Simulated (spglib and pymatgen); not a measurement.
```cif
data_Cd2Cu4Dy4
_chemical_formula_sum 'Dy4 Cd2 Cu4'
_space_group_name_H-M_alt 'P4/mbm'
_space_group_IT_number 127
_space_group_name_Hall '-P 4 2ab'
_cell_length_a 7.44706
_cell_length_b 7.44706
_cell_length_c 3.72294
_cell_angle_alpha 90.000
_cell_angle_beta 90.000
_cell_angle_gamma 90.000
loop_
_atom_site_label
_atom_site_type_symbol
_atom_site_symmetry_multiplicity
_atom_site_Wyckoff_symbol
_atom_site_fract_x
_atom_site_fract_y
_atom_site_fract_z
_atom_site_occupancy
Dy1 Dy 4 h 0.17481 0.32519 0.50000 1
Cd1 Cd 2 a 0.00000 0.00000 0.00000 1
Cu1 Cu 4 g 0.37992 0.12008 0.00000 1
```

### Question
List the strongest reflections for Co Kα radiation (λ = 1.79026 Å).

### Answer
Simulated powder pattern, Co Kα, λ = 1.79026 Å (kinematic, ideal powder, no thermal factors, no anomalous dispersion; the 30 strongest lines at most, above 1 %, up to 2θ = 90°):

| 2θ (°) | I/Imax (%) | hkl |
|---|---|---|
| 27.82 | 4.3 | (200)+(001) |
| 31.18 | 19 | (210) |
| 34.25 | 9.5 | (111) |
| 39.75 | 68 | (201)+(220) |
| 42.28 | 100 | (211) |
| 44.68 | 42 | (310) |
| 51.37 | 5.7 | (320) |
| 57.47 | 1.5 | (400) |
| 57.48 | 16 | (002) |
| 59.42 | 16 | (410)+(321) |
| 61.32 | 5.4 | (330) |
| 65.03 | 4.5 | (420)+(401) |
| 66.85 | 17 | (411) |
| 66.86 | 5.1 | (212) |
| 68.64 | 16 | (331) |
| 72.16 | 5.0 | (222) |
| 75.61 | 18 | (312) |
| 80.68 | 1.5 | (520)+(431) |
| 80.68 | 3.0 | (322) |
| 82.35 | 12 | (511) |
| 85.68 | 2.4 | (440) |
| 87.34 | 8.9 | (521) |
| 87.35 | 10 | (412) |
| 88.99 | 4.5 | (530) |
| 89.00 | 4.2 | (332) |

The structure is the DFT-relaxed one (GGA, GGA+U or r2SCAN) of Materials Project entry mp-1206555. (spglib and pymatgen; tolerance 0.01 Å.)
